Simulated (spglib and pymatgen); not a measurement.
Sm2TiMnO6: a form to analyse

Space group P2₁/c (No. 14); a = 5.469 Å, b = 5.783 Å, c = 9.580 Å, α = γ = 90.00°, β = 124.51°

```csv
atom,site,symmetry,x,y,z
Sm,4e,1,0.2702,0.0648,0.2521
Ti,2c,-1,0.0000,0.0000,0.5000
Mn,2b,-1,0.5000,0.5000,0.5000
O,4e,1,0.1243,0.4564,0.2374
O,4e,1,0.3468,0.3158,0.0540
O,4e,1,0.2438,0.7891,0.0632
```

Q: List the spots of the zero-order Laue zone for the beam along [100].

A: one of each Friedel pair, out to 0.70 1/Å (kinematic intensities, thin crystal, no double diffraction; above 0.5 % of the strongest):

| hkl | g (1/Å) | d (Å) | I (%) |
|---|---|---|---|
| 011 | 0.214 | 4.665 | 0.6 |
| 0 1 -1 | 0.214 | 4.665 | 0.6 |
| 002 | 0.253 | 3.947 | 12 |
| 020 | 0.346 | 2.891 | 70 |
| 021 | 0.368 | 2.715 | 15 |
| 0 2 -1 | 0.368 | 2.715 | 15 |
| 022 | 0.429 | 2.332 | 15 |
| 0 2 -2 | 0.429 | 2.332 | 15 |
| 004 | 0.507 | 1.974 | 100 |
| 023 | 0.514 | 1.946 | 23 |
| 0 2 -3 | 0.514 | 1.946 | 23 |
| 024 | 0.613 | 1.630 | 41 |
| 0 2 -4 | 0.613 | 1.630 | 41 |
| 040 | 0.692 | 1.446 | 7.4 |
| 041 | 0.703 | 1.422 | 16 |
| 0 4 -1 | 0.703 | 1.422 | 16 |

The structure is the DFT-relaxed one (GGA, GGA+U or r2SCAN) of Materials Project entry mp-18794. Analysis: spglib and pymatgen, 0.01 Å.
